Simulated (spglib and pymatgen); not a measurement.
# RbMn₆O₁₂ structure problem

Space group P-1 (No. 2); a = 7.121 Å, b = 8.213 Å, c = 8.214 Å, α = 116.69°, β = 95.89°, γ = 96.27°

```json
[
 {"atom": "Rb", "site": "2i", "symmetry": "1", "x": "0.5006", "y": "0.2979", "z": "0.2982"},
 {"atom": "Mn", "site": "2i", "symmetry": "1", "x": "0.0142", "y": "0.0110", "z": "0.8280"},
 {"atom": "Mn", "site": "2i", "symmetry": "1", "x": "0.3172", "y": "0.0602", "z": "0.5458"},
 {"atom": "Mn", "site": "2i", "symmetry": "1", "x": "0.0120", "y": "0.6766", "z": "0.4941"},
 {"atom": "Mn", "site": "2i", "symmetry": "1", "x": "0.6829", "y": "0.6067", "z": "0.1212"},
 {"atom": "Mn", "site": "2i", "symmetry": "1", "x": "0.3171", "y": "0.7266", "z": "0.2124"},
 {"atom": "Mn", "site": "2i", "symmetry": "1", "x": "0.0132", "y": "0.3431", "z": "0.1604"},
 {"atom": "O", "site": "2i", "symmetry": "1", "x": "0.1387", "y": "0.1313", "z": "0.0804"},
 {"atom": "O", "site": "2i", "symmetry": "1", "x": "0.4511", "y": "0.3132", "z": "0.6709"},
 {"atom": "O", "site": "2i", "symmetry": "1", "x": "0.2033", "y": "0.1405", "z": "0.7602"},
 {"atom": "O", "site": "2i", "symmetry": "1", "x": "0.1267", "y": "0.1253", "z": "0.4158"},
 {"atom": "O", "site": "2i", "symmetry": "1", "x": "0.8624", "y": "0.2021", "z": "0.2525"},
 {"atom": "O", "site": "2i", "symmetry": "1", "x": "0.5482", "y": "0.0235", "z": "0.6610"},
 {"atom": "O", "site": "2i", "symmetry": "1", "x": "0.2051", "y": "0.8065", "z": "0.4299"},
 {"atom": "O", "site": "2i", "symmetry": "1", "x": "0.1230", "y": "0.7897", "z": "0.0842"},
 {"atom": "O", "site": "2i", "symmetry": "1", "x": "0.1260", "y": "0.4596", "z": "0.7506"},
 {"atom": "O", "site": "2i", "symmetry": "1", "x": "0.1415", "y": "0.4663", "z": "0.4155"},
 {"atom": "O", "site": "2i", "symmetry": "1", "x": "0.2063", "y": "0.4720", "z": "0.0958"},
 {"atom": "O", "site": "2i", "symmetry": "1", "x": "0.4518", "y": "0.6449", "z": "0.0071"}
]
```

Primitive lattice vectors (Å):
```
 7.1210   0.0000   0.0000
-0.8965   8.1641   0.0000
-0.8430  -3.8044   7.2307
```

**Question.** Compute the reciprocal basis b1, b2, b3 (a_i·b_j = 2π δ_ij).

**Answer.** rows in 1/Å:
```
0.8823  0.0969  0.1539
0.0000  0.7696  0.4049
0.0000  0.0000  0.8690
```

Zone volume 0.5901 Å⁻³.

**Question.** How many irreducible k-points remain of a Γ-centred 7×6×6 mesh, with time reversal?

**Answer.** 128 of 252.

Structure: Materials Project mp-1173584, relaxed with DFT. Worked out with spglib and pymatgen to 0.01 Å.
